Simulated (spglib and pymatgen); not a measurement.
SmTiO$_{3}$: a form to analyse

```cif
data_O12Sm4Ti4
_chemical_formula_sum 'Sm4 Ti4 O12'
_space_group_name_H-M_alt 'Pnma'
_space_group_IT_number 62
_space_group_name_Hall '-P 2ac 2n'
_cell_length_a 5.74830
_cell_length_b 7.79058
_cell_length_c 5.43578
_cell_angle_alpha 90.000
_cell_angle_beta 90.000
_cell_angle_gamma 90.000
loop_
_atom_site_label
_atom_site_type_symbol
_atom_site_symmetry_multiplicity
_atom_site_Wyckoff_symbol
_atom_site_fract_x
_atom_site_fract_y
_atom_site_fract_z
_atom_site_occupancy
Sm1 Sm 4 c 0.06622 0.25000 0.98145 1
Ti1 Ti 4 b 0.00000 0.00000 0.50000 1
O1 O 8 d 0.20162 0.55183 0.19592 1
O2 O 4 c 0.46523 0.25000 0.10507 1
```

**Question.** Which lines does a powder of this crystal give with Ag Kα radiation (λ = 0.560885 Å)?

**Answer.** Simulated powder pattern, Ag Kα, λ = 0.560885 Å (kinematic, ideal powder, no thermal factors, no anomalous dispersion; the 30 strongest lines at most, above 1 %, up to 2θ = 30°):

| 2θ (°) | I/Imax (%) | hkl |
|---|---|---|
| 8.14 | 24 | (101) |
| 8.26 | 16 | (020) |
| 9.13 | 22 | (111) |
| 11.20 | 18 | (200) |
| 11.61 | 100 | (121) |
| 11.85 | 25 | (002) |
| 11.94 | 16 | (210) |
| 13.93 | 8.9 | (220) |
| 14.46 | 15 | (022) |
| 14.85 | 9.5 | (131) |
| 16.33 | 20 | (202) |
| 16.56 | 17 | (040) |
| 16.74 | 9.5 | (230) |
| 16.85 | 16 | (212) |
| 18.33 | 24 | (311) |
| 18.48 | 6.7 | (141) |
| 19.70 | 6.7 | (321) |
| 20.03 | 9.3 | (240) |
| 20.41 | 14 | (042) |
| 20.45 | 26 | (123) |
| 20.55 | 7.0 | (232) |
| 21.80 | 13 | (331) |
| 22.89 | 5.9 | (410) |
| 23.34 | 11 | (242) |
| 24.95 | 6.7 | (313) |
| 25.85 | 7.1 | (412) |
| 26.28 | 10 | (161) |
| 27.50 | 7.0 | (351) |
| 27.63 | 6.0 | (333) |
| 28.45 | 6.7 | (432) |

The structure is the DFT-relaxed one (GGA, GGA+U or r2SCAN) of Materials Project entry mp-22416. Analysis: spglib and pymatgen, 0.01 Å.
